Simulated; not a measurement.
Worked example: self-consistent single point of KLaMgWO6 (F-43m, 10 atoms in the cell) in the unnamed code.

Level of theory: HSE06 (plane waves, PAW; the unnamed code).

```
CELL_PARAMETERS angstrom
      0.00000     4.09275     4.09275
      4.09275     0.00000     4.09275
      4.09275     4.09275     0.00000
ATOMIC_POSITIONS crystal
  K  0.75000 0.75000 0.75000
  La 0.25000 0.25000 0.25000
  Mg 0.00000 0.00000 0.00000
  W  0.50000 0.50000 0.50000
  O  0.74287 0.25713 0.25713
  O  0.74287 0.25713 0.74287
  O  0.25713 0.74287 0.74287
  O  0.25713 0.74287 0.25713
  O  0.74287 0.74287 0.25713
  O  0.25713 0.25713 0.74287
```

Reference input (self-consistent single point, DFT, HSE06, plane waves, default PAW files): basis.ecutwfc = 420 eV; kpoints.mp_grid.grid = 3 3 3; hamiltonian.xc = hse06; hamiltonian.pseudopotentials = {kind: paw}, with the files named one by one; scf.occupations.method = fixed. This run's input differs from it in these lines:

Input for the unnamed code:
```diff
@@ -17,3 +17,3 @@
 basis:
-  ecutwfc: 420.0
+  ecutwfc: 380.0
 kpoints:
```

The program printed (abridged):

```
   [... inner SCF lines left out ...]
SCF 1 stopped early in 4 iterations: F = -23511.599623 eV  dr2 = 3.82e-5
Functional: x = pbe(κ = 0.804, μ = 0.2195149727645171) + 0.25 (exact − pbe) at short range (hse, ω = 0.20786987370883472 Å⁻¹), c = pbe(β = 0.06672455060314922); HSE06 as pw.x's `hse` composes it (authors' and Libxc's form: `xc: wpbeh`)
Exchange kernel: α = 0.2500, screened, ω = 0.2079 Å⁻¹, Wigner–Seitz truncation, v(0) = 1036.1686 eV·Å³, q-mesh 3×3×3, nearest image of the exchange supercell L = 17.36 Å, pair-density grid 24×24×24, without the augmentation charges, whose exchange [...]
   [... lines left out ...]
hybrid outer 2: dexx = +2.982e-6 eV, tail = 3.27e-8 eV, Δε = 3.32e-3 eV (about 7.43e-5 eV left of the loop's levels), ΔF = 1.74e-2 eV/Å (tail 1.91e-3)
Exchange kernel: α = 0.2500, screened, ω = 0.2079 Å⁻¹, Wigner–Seitz truncation, v(0) = 1036.1686 eV·Å³, q-mesh 3×3×3, nearest image of the exchange supercell L = 17.36 Å, pair-density grid 24×24×24, without the augmentation charges, whose exchange [...]
SCF 4 converged in 2 iterations: F = -23516.403536 eV  dr2 = 4.17e-10
hybrid outer 3: dexx = +1.286e-9 eV, tail = 9.61e-10 eV, Δε = 5.45e-5 eV (about 1.17e-5 eV left of the loop's levels), ΔF = 1.13e-4 eV/Å (tail 3.07e-4)
the search or the solves at the SCF's close seem to have found levels that the self-consistency loop had missed (the run counts 2) …
hybrid SCF converged: 3 outer / 16 inner (+4 warm-up), last move |dexx| = 1.29e-9 eV, tail = 9.61e-10 eV
Stability not checked (fock_operator)
Free energy (F): -23516.403536 eV
Frozen-core exchange: fock
Internal energy: -23516.403536 eV  (E = F + TS)
E sigma→0 (E₀):  -23516.403536 eV
Fermi energy:    7.228665 eV
--- Forces (eV/Å), atoms counted from 1 ---
   [... lines left out ...]
  atom  10  O     -0.00000000     0.00000000     1.94737842
--- Stress (GPa, compression-positive) ---
      -17.985871      -0.000000      -0.000000
        0.000000     -17.985871       0.000000
       -0.000000       0.000000     -17.985871
  P = ⅓ Tr σ = -17.9859 GPa (-179.859 kbar)
  The stress holds the Pulay correction. Without it, at fixed plane waves, as pw.x and ABINIT print it: P = -19.8072 GPa
```

The run converged, with 20 iterations in all over 4 SCF loops. Against the reference run the free energy goes up by 12.4 meV/atom, the pressure hardly changes (-18.00 to -17.99 GPa), the largest force moves little (1.950 to 1.947 eV/Å) and the gap on the mesh moves little (3.710 to 3.707 eV).

The starting cell comes from a database of computed structures (which also holds hypothetical and non-ambient phases and stackings), without a prior relaxation at this level. Its lattice was rescaled by a random factor within 2.5 % of one. Spin-orbit coupling is off. Forces in this geometry exceed 1 eV/Å. The unnamed code's pressure includes its estimate of the finite-basis (Pulay) stress. Without the estimate this run gives -19.81 GPa. The cutoff lies below the one recommended for these files.

Cost on one core of a shared machine: roughly 2 min.
